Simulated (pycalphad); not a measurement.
**Phase fractions of Al-2.69Cu (wt.%)**

All values are pycalphad results on the COST 507 light-alloy database (1999) (1 atm), not direct measurements. These are 1990s assessments: newer ones move some temperatures and phases. Amounts are mole fractions of atoms. Diffusion is slow at the low end, where real alloys seldom reach equilibrium.

```csv
T (K),LIQUID,FCC_A1,ALCU_THETA
950,1.000,-,-
925,0.811,0.189,-
900,0.120,0.880,-
875,0.015,0.985,-
850,-,1.000,-
750,-,1.000,-
725,-,0.997,0.003
700,-,0.990,0.010
675,-,0.984,0.016
650,-,0.980,0.020
625,-,0.976,0.024
600,-,0.973,0.027
575,-,0.971,0.029
550,-,0.969,0.031
525,-,0.968,0.032
500,-,0.967,0.033
475,-,0.966,0.034
450,-,0.966,0.034
425,-,0.966,0.034
400,-,0.965,0.035
```

Database names, with the compositions (at.%) that they take in these runs: ALCU_THETA: Al 67 Cu 32. FCC_A1 is fcc.
